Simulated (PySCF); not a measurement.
PySCF input file for Ge₂H₅, SMILES [GeH2][GeH3] (connectivity only; charge and spin as stated), charge +1, multiplicity 1, PBE0/def2-TZVPD. The structure is a stationary point at ωB97X-D3(BJ)/def2-TZVP. The spin state was assumed, not searched. The isomer is the one that the SMILES or the coordinates give; other isomers of the formula were not compared.

```python
import numpy as np
from pyscf import gto, scf, dft, lo
from pyscf.data import radii
from pyscf.prop.polarizability import rks as pol

mol = gto.M(
    atom='''
    Ge    1.22865394   -0.00360170   -0.00000000
    Ge   -1.21356462   -0.00048116    0.00000000
    H     2.08945464    0.02164854   -1.26276090
    H     2.08945464    0.02164854    1.26276091
    H    -1.47777427    1.50165497   -0.00000000
    H    -1.59199666   -0.70715038   -1.29047442
    H    -1.59199666   -0.70715038    1.29047442
    ''',
    basis='def2-TZVPD',
    charge=1,
    spin=0,
    symmetry=True,
    max_memory=1600,
    verbose=4,
)
mf = dft.RKS(mol, xc='pbe0').density_fit(auxbasis='def2-universal-jkfit')
mf.grids.level = 3
mf.conv_tol = 1e-10
mf.max_cycle = 100
mf.kernel()
mf.analyze()

# [left out here: the lines that compute and print the populations, bond orders and multipoles]
```

It prints:

```
PySCF version 2.14.0

[INPUT] verbose = 4
[INPUT] num. atoms = 7
[INPUT] num. electrons = 68
[INPUT] charge = 1
[INPUT] spin (= nelec alpha-beta = 2S) = 0
[INPUT] symmetry True subgroup None
[INPUT] Mole.unit = angstrom
[INPUT] Symbol           X                Y                Z      unit          X                Y                Z       unit  Magmom
[INPUT]  1 Ge     1.228653940000  -0.003601700000   0.000000000000 AA    2.321819448468  -0.006806226583   0.000000000000 Bohr   0.0
[INPUT]  2 Ge    -1.213564620000  -0.000481160000   0.000000000000 AA   -2.293304766262  -0.000909260622   0.000000000000 Bohr   0.0
[INPUT]  3 H      2.089454640000   0.021648540000  -1.262760900000 AA    3.948497019302   0.040909811597  -2.386272261809 Bohr   0.0
[INPUT]  4 H      2.089454640000   0.021648540000   1.262760910000 AA    3.948497019302   0.040909811597   2.386272280707 Bohr   0.0
[INPUT]  5 H     -1.477774270000   1.501654970000   0.000000000000 AA   -2.792588644229   2.837716626892   0.000000000000 Bohr   0.0
[INPUT]  6 H     -1.591996660000  -0.707150380000  -1.290474420000 AA   -3.008437678622  -1.336320547082  -2.438643224557 Bohr   0.0
[INPUT]  7 H     -1.591996660000  -0.707150380000   1.290474420000 AA   -3.008437678622  -1.336320547082   2.438643224557 Bohr   0.0

nuclear repulsion = 304.729377608408
point group symmetry = Cs
symmetry origin: [-1.91711351e-09 -6.29908708e-09  2.73873356e-10]
symmetry axis x: [ 1.00000000e+00 -7.28572095e-10  1.99187028e-10]
symmetry axis y: [-7.28572095e-10 -1.00000000e+00  6.63388376e-11]
symmetry axis z: [-1.99187028e-10  6.63389204e-11  1.00000000e+00]
num. orbitals of irrep A' = 97
num. orbitals of irrep A" = 56
number of shells = 61
number of NR pGTOs = 267
number of NR cGTOs = 153
basis = def2-TZVPD
ecp = {}


[settings echo left out]
init E= -4155.10305349087
HOMO (A') = -0.296930647914635  LUMO (A') = -0.139346874812961  gap/eV = 4.28807
cycle= 1 E= -4156.08408358819  delta_E= -0.981  |g|= 0.923  |ddm|= 2.24
[...]
MO #80 (A' #53), energy= 0.323970215143685 occ= 0
MO #81 (A" #28), energy= 0.331300411885166 occ= 0
MO #82 (A' #54), energy= 0.394630543412765 occ= 0
MO #83 (A" #29), energy= 0.403329105896686 occ= 0
MO #84 (A' #55), energy= 0.409146896159347 occ= 0
MO #85 (A' #56), energy= 0.423447670880179 occ= 0
MO #86 (A' #57), energy= 0.444037216700174 occ= 0
MO #87 (A" #30), energy= 0.482506345167508 occ= 0
MO #88 (A' #58), energy= 0.507655655338331 occ= 0
MO #89 (A" #31), energy= 0.525944399514426 occ= 0
MO #90 (A' #59), energy= 0.542157384557592 occ= 0
MO #91 (A' #60), energy= 0.604310313966309 occ= 0
MO #92 (A' #61), energy= 0.715851218471878 occ= 0
MO #93 (A" #32), energy= 0.720195984266214 occ= 0
MO #94 (A' #62), energy= 0.733621203486738 occ= 0
MO #95 (A" #33), energy= 0.802958516020062 occ= 0
MO #96 (A" #34), energy= 0.812201479741949 occ= 0
MO #97 (A' #63), energy= 0.823537372746687 occ= 0
MO #98 (A" #35), energy= 0.840180383661902 occ= 0
MO #99 (A' #64), energy= 0.85933945575261 occ= 0
MO #100 (A' #65), energy= 0.87580563866964 occ= 0
MO #101 (A' #66), energy= 0.903629095220727 occ= 0
MO #102 (A" #36), energy= 0.904633306526775 occ= 0
MO #103 (A" #37), energy= 0.938817697097236 occ= 0
MO #104 (A' #67), energy= 0.955772795441305 occ= 0
MO #105 (A" #38), energy= 0.983109280538179 occ= 0
MO #106 (A" #39), energy= 0.989302914922352 occ= 0
MO #107 (A' #68), energy= 1.02205886938255 occ= 0
MO #108 (A" #40), energy= 1.04731160729617 occ= 0
MO #109 (A' #69), energy= 1.06401144128578 occ= 0
MO #110 (A' #70), energy= 1.08241740098471 occ= 0
MO #111 (A' #71), energy= 1.11642114593892 occ= 0
MO #112 (A' #72), energy= 1.18994549834672 occ= 0
MO #113 (A" #41), energy= 1.24170211720836 occ= 0
MO #114 (A' #73), energy= 1.28324847474167 occ= 0
MO #115 (A' #74), energy= 1.35197355891386 occ= 0
MO #116 (A' #75), energy= 1.59619525765466 occ= 0
MO #117 (A' #76), energy= 1.61864725838802 occ= 0
MO #118 (A" #42), energy= 1.63171373946688 occ= 0
MO #119 (A' #77), energy= 1.64468249978743 occ= 0
MO #120 (A" #43), energy= 1.6979825753548 occ= 0
MO #121 (A' #78), energy= 1.74293802592865 occ= 0
MO #122 (A' #79), energy= 1.78918772838021 occ= 0
MO #123 (A" #44), energy= 1.8143164907291 occ= 0
MO #124 (A" #45), energy= 1.84502475687101 occ= 0
MO #125 (A" #46), energy= 1.94633209478137 occ= 0
MO #126 (A" #47), energy= 2.24923698120297 occ= 0
MO #127 (A' #80), energy= 2.29372514333888 occ= 0
MO #128 (A" #48), energy= 2.3083070341025 occ= 0
MO #129 (A' #81), energy= 2.32308010553035 occ= 0
MO #130 (A' #82), energy= 2.34397566070966 occ= 0
MO #131 (A' #83), energy= 2.37603586295456 occ= 0
MO #132 (A" #49), energy= 2.49897278793277 occ= 0
MO #133 (A' #84), energy= 2.50053190919722 occ= 0
MO #134 (A" #50), energy= 2.5220659921174 occ= 0
MO #135 (A' #85), energy= 2.52255750826988 occ= 0
MO #136 (A' #86), energy= 2.58605761839254 occ= 0
MO #137 (A" #51), energy= 2.60348902988622 occ= 0
MO #138 (A' #87), energy= 2.64149684001718 occ= 0
MO #139 (A" #52), energy= 2.66731736359566 occ= 0
MO #140 (A' #88), energy= 2.66973218627286 occ= 0
MO #141 (A' #89), energy= 2.70184781913908 occ= 0
MO #142 (A' #90), energy= 2.77351105044318 occ= 0
MO #143 (A" #53), energy= 2.79179502805112 occ= 0
MO #144 (A' #91), energy= 2.84960028782459 occ= 0
MO #145 (A" #54), energy= 2.8509956595821 occ= 0
MO #146 (A' #92), energy= 3.57303553418317 occ= 0
MO #147 (A' #93), energy= 3.7662589544398 occ= 0
MO #148 (A" #55), energy= 4.12209167096781 occ= 0
MO #149 (A' #94), energy= 4.21960807172307 occ= 0
MO #150 (A" #56), energy= 4.23195140271284 occ= 0
MO #151 (A' #95), energy= 4.45769613527338 occ= 0
MO #152 (A' #96), energy= 5.41503025197254 occ= 0
MO #153 (A' #97), energy= 5.54624614718618 occ= 0
 ** Mulliken pop on meta-lowdin orthogonal AOs  **
 ** Mulliken pop  **
pop of  0 Ge 1s           1.99998
pop of  0 Ge 2s           1.99969
pop of  0 Ge 3s           1.99897
pop of  0 Ge 4s           1.34820
pop of  0 Ge 5s           0.00567
pop of  0 Ge 6s           0.00119
pop of  0 Ge 7s           0.00022
pop of  0 Ge 2px          1.99995
pop of  0 Ge 2py          1.99995
pop of  0 Ge 2pz          1.99995
pop of  0 Ge 3px          1.99985
pop of  0 Ge 3py          1.99976
pop of  0 Ge 3pz          1.99986
pop of  0 Ge 4px          1.00583
pop of  0 Ge 4py          0.04356
pop of  0 Ge 4pz          0.91769
pop of  0 Ge 5px          0.01123
pop of  0 Ge 5py          0.00101
pop of  0 Ge 5pz          0.01387
pop of  0 Ge 6px          0.00052
pop of  0 Ge 6py          0.00015
pop of  0 Ge 6pz          0.00049
pop of  0 Ge 3dxy         1.99968
pop of  0 Ge 3dyz         1.99971
pop of  0 Ge 3dz^2        1.99938
pop of  0 Ge 3dxz         1.99913
pop of  0 Ge 3dx2-y2      1.99943
pop of  0 Ge 4dxy         0.00054
pop of  0 Ge 4dyz         0.00020
pop of  0 Ge 4dz^2        0.00316
pop of  0 Ge 4dxz         0.00378
pop of  0 Ge 4dx2-y2      0.00131
pop of  0 Ge 5dxy         0.00009
pop of  0 Ge 5dyz         0.00011
pop of  0 Ge 5dz^2        0.00214
pop of  0 Ge 5dxz         0.00035
pop of  0 Ge 5dx2-y2      0.00158
pop of  0 Ge 6dxy         0.00009
pop of  0 Ge 6dyz         0.00004
pop of  0 Ge 6dz^2        0.00023
pop of  0 Ge 6dxz         0.00157
pop of  0 Ge 6dx2-y2      0.00005
pop of  0 Ge 7dxy         0.00055
pop of  0 Ge 7dyz         0.00002
pop of  0 Ge 7dz^2        0.00013
pop of  0 Ge 7dxz         0.00124
pop of  0 Ge 7dx2-y2      0.00008
pop of  0 Ge 4f-3         0.00014
pop of  0 Ge 4f-2         0.00003
pop of  0 Ge 4f-1         0.00001
pop of  0 Ge 4f+0         0.00002
pop of  0 Ge 4f+1         0.00134
pop of  0 Ge 4f+2         0.00040
pop of  0 Ge 4f+3         0.00045
pop of  1 Ge 1s           1.99998
pop of  1 Ge 2s           1.99969
pop of  1 Ge 3s           1.99900
pop of  1 Ge 4s           1.17798
pop of  1 Ge 5s           0.00367
pop of  1 Ge 6s           0.00136
pop of  1 Ge 7s           0.00027
pop of  1 Ge 2px          1.99995
pop of  1 Ge 2py          1.99995
pop of  1 Ge 2pz          1.99995
pop of  1 Ge 3px          1.99980
pop of  1 Ge 3py          1.99984
pop of  1 Ge 3pz          1.99984
pop of  1 Ge 4px          0.69331
pop of  1 Ge 4py          0.90788
pop of  1 Ge 4pz          0.91744
pop of  1 Ge 5px          0.00743
pop of  1 Ge 5py          0.00944
pop of  1 Ge 5pz          0.01035
pop of  1 Ge 6px          0.00029
pop of  1 Ge 6py          0.00035
pop of  1 Ge 6pz          0.00042
pop of  1 Ge 3dxy         1.99937
pop of  1 Ge 3dyz         1.99915
pop of  1 Ge 3dz^2        1.99911
pop of  1 Ge 3dxz         1.99936
pop of  1 Ge 3dx2-y2      1.99917
pop of  1 Ge 4dxy         0.00024
pop of  1 Ge 4dyz         0.00323
pop of  1 Ge 4dz^2        0.00400
pop of  1 Ge 4dxz         0.00029
pop of  1 Ge 4dx2-y2      0.00443
pop of  1 Ge 5dxy         0.00043
pop of  1 Ge 5dyz         0.00112
pop of  1 Ge 5dz^2        0.00188
pop of  1 Ge 5dxz         0.00060
pop of  1 Ge 5dx2-y2      0.00243
pop of  1 Ge 6dxy         0.00050
pop of  1 Ge 6dyz         0.00037
pop of  1 Ge 6dz^2        0.00041
pop of  1 Ge 6dxz         0.00101
pop of  1 Ge 6dx2-y2      0.00043
pop of  1 Ge 7dxy         0.00006
pop of  1 Ge 7dyz         0.00009
pop of  1 Ge 7dz^2        0.00012
pop of  1 Ge 7dxz         0.00097
pop of  1 Ge 7dx2-y2      0.00020
pop of  1 Ge 4f-3         0.00014
pop of  1 Ge 4f-2         0.00003
pop of  1 Ge 4f-1         0.00121
pop of  1 Ge 4f+0         0.00001
pop of  1 Ge 4f+1         0.00052
pop of  1 Ge 4f+2         0.00001
pop of  1 Ge 4f+3         0.00051
pop of  2 H 1s            0.95625
pop of  2 H 2s            0.00743
pop of  2 H 3s            0.00034
pop of  2 H 2px           0.00173
pop of  2 H 2py           0.00003
pop of  2 H 2pz           0.00289
pop of  2 H 3px           0.00133
pop of  2 H 3py           0.00006
pop of  2 H 3pz           0.00075
pop of  3 H 1s            0.95625
pop of  3 H 2s            0.00743
pop of  3 H 3s            0.00034
pop of  3 H 2px           0.00173
pop of  3 H 2py           0.00003
pop of  3 H 2pz           0.00289
pop of  3 H 3px           0.00133
pop of  3 H 3py           0.00006
pop of  3 H 3pz           0.00075
pop of  4 H 1s            0.96550
pop of  4 H 2s            0.00530
pop of  4 H 3s            0.00042
pop of  4 H 2px           0.00078
pop of  4 H 2py           0.00325
pop of  4 H 2pz           0.00055
pop of  4 H 3px           0.00108
pop of  4 H 3py           0.00017
pop of  4 H 3pz           0.00151
pop of  5 H 1s            0.96911
pop of  5 H 2s            0.00564
pop of  5 H 3s            0.00038
pop of  5 H 2px           0.00093
pop of  5 H 2py           0.00116
pop of  5 H 2pz           0.00255
pop of  5 H 3px           0.00122
pop of  5 H 3py           0.00123
pop of  5 H 3pz           0.00056
pop of  6 H 1s            0.96911
pop of  6 H 2s            0.00564
pop of  6 H 3s            0.00038
pop of  6 H 2px           0.00093
pop of  6 H 2py           0.00116
pop of  6 H 2pz           0.00255
pop of  6 H 3px           0.00122
pop of  6 H 3py           0.00123
pop of  6 H 3pz           0.00056
 [note: PySCF takes these on meta-Lowdin orbitals]
 ** Mulliken atomic charges  **
charge of    0Ge =      0.63540
charge of    1Ge =      0.25037
charge of    2H =      0.02917
charge of    3H =      0.02917
charge of    4H =      0.02144
charge of    5H =      0.01722
charge of    6H =      0.01722

WARN: System has nonzero charge 1; the dipole moment is origin-dependent.
Location of origin: [0. 0. 0.]

Dipole moment(X, Y, Z, Debye):  1.92185, -0.01142,  0.00000
Mulliken charges [ 0.4925 -0.274   0.1404  0.1404  0.1602  0.1704  0.1704] spin [0. 0. 0. 0. 0. 0. 0.]
lowdin charges [ 0.9555  0.6136 -0.1208 -0.1208 -0.1069 -0.1104 -0.1104] spin [0. 0. 0. 0. 0. 0. 0.]
meta_lowdin charges [0.6354 0.2504 0.0292 0.0292 0.0214 0.0172 0.0172] spin [0. 0. 0. 0. 0. 0. 0.]
IAO charges [ 0.6917  0.3272  0.0014  0.0014 -0.0048 -0.0084 -0.0084] spin [0. 0. 0. 0. 0. 0. 0.]
bond order Ge1-Ge2: Mayer 0.880, Wiberg (Lowdin) 1.095
bond order Ge1-H3: Mayer 0.812, Wiberg (Lowdin) 1.026
bond order Ge2-H3: Mayer 0.041, Wiberg (Lowdin) 0.135
bond order Ge1-H4: Mayer 0.812, Wiberg (Lowdin) 1.026
bond order Ge2-H4: Mayer 0.041, Wiberg (Lowdin) 0.135
bond order H3-H4: Mayer 0.025, Wiberg (Lowdin) 0.143
bond order Ge1-H5: Mayer 0.021, Wiberg (Lowdin) 0.177
bond order Ge2-H5: Mayer 0.835, Wiberg (Lowdin) 0.939
bond order Ge1-H6: Mayer -0.006, Wiberg (Lowdin) 0.158
bond order Ge2-H6: Mayer 0.896, Wiberg (Lowdin) 0.951
bond order H5-H6: Mayer 0.012, Wiberg (Lowdin) 0.119
bond order Ge1-H7: Mayer -0.006, Wiberg (Lowdin) 0.158
bond order Ge2-H7: Mayer 0.896, Wiberg (Lowdin) 0.951
bond order H5-H7: Mayer 0.012, Wiberg (Lowdin) 0.119
bond order H6-H7: Mayer 0.020, Wiberg (Lowdin) 0.122
dipole / D [ 1.9218 -0.0114  0.    ] traceless quadrupole (Buckingham) / D A [[ 9.156  -0.1945  0.    ]
 [-0.1945 -3.2334  0.    ]
 [ 0.      0.     -5.9225]]
ESP charges [0.608  0.2147 0.0278 0.0278 0.0467 0.0376 0.0376]
Isotropic polarizability 56.6216212902
Polarizability anisotropy 26.4801563053
```

Self-consistency was reached.

Cost: very roughly 24 core-seconds.
